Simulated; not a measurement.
System: SrTlBr2F (perovskite-derived) (P4/mmm).

```yaml
crystal:
  lattice:
    - [6.05226, 0.00000, 0.00000]
    - [0.00000, 6.05226, 0.00000]
    - [0.00000, 0.00000, 4.58439]
  atoms:
    - { symbol: Tl, position: [0.00000, 0.00000, 0.00000] }
    - { symbol: Sr, position: [0.50000, 0.50000, 0.50000] }
    - { symbol: F, position: [0.50000, 0.50000, 0.00000] }
    - { symbol: Br, position: [0.50000, 0.00000, 0.50000] }
    - { symbol: Br, position: [0.00000, 0.50000, 0.50000] }
```

The structure was relaxed with PBE-D3(BJ). The runs that relaxed it are not among those shown. Spin-orbit coupling is left out unless a run names it. PAW set soft_2, made with PBE.

Gaps computed with an electronic-structure code without a self-energy: PBE 2.90 eV, PBE+SOC 2.53 eV, r2SCAN 3.35 eV and HSE06 3.90 eV.

**Question.** Estimate the G0W0@PBE gap with 2×2×4 mesh, 501 empty bands, screening to 120 eV, default PAW files.

About 4.65 eV: on its mesh the run moves the gap from 2.89 eV by +1.76 eV. Among the scalar-relativistic levels given, HSE06 is nearest (−0.75 eV). Spin-orbit coupling is not in that value; its −0.37 eV at the PBE level would bring it to about 4.28 eV. Bands and cutoff are finite, so the gap is not at the basis limit. The miss can reach some tenths of an eV and take either sign; the mesh is an error of its own. The 2×2×4 mesh is coarse for this cell (its supercell is 12 Å along the shortest edge). The RPA ε∞ on it, from the PBE start, is 3.08 and 3.38; such meshes misread the long-range screening, most where the gap is narrow. Where an edge is built on 6p states of lead, bismuth or thallium, scalar-relativistic gaps usually stand too wide, by a few tenths to over one eV. The many-body steps are scalar-relativistic: spin-orbit coupling is not in them.

Wall times in the study that this comes from, which may hold more runs than are used here (SrTlBr2F, 5 atoms), all on 4 threads of Arm Neoverse V2, shared host:

| run | level | k-mesh | cutoff | empty bands | screening cutoff | frequencies | wall time |
| --- | --- | --- | --- | --- | --- | --- | --- |
| SCF and bands | PBE | 4×4×6 | 420 eV | – | – | – | 4.3 s |
| G0W0 | PBE | 2×2×4 | 420 eV | 501 | 120 eV | contour deformation | 1.8 min |
| SCF and bands | HSE06 | 4×4×4 | 420 eV | – | – | – | 55 s |
| SCF and bands | PBE, spin-orbit | 4×4×6 | 420 eV | – | – | – | 15 s |
| SCF and bands | r2SCAN | 4×4×6 | 500 eV | – | – | – | 4.5 s |

[Paths, hosts, dates, memory and timing lines, banners, echoed tables and standing remarks are left out of the program output.]

[Logs are printed without paths, hosts, clocks, repeated set-up lines and the standing remarks that a program may print on its own settings, such as how far it seeks lower states.]

[Runs of the session that timed out or met a known fault of the program may be left out.]

[Cells called generated may have been cut or substituted from an entry of the Crystallography Open Database or the Materials Project.]

[Hosts, paths, dates, database ids (printed as entryN), source tags and the programs' standing remarks are cut or masked in the printed files.]
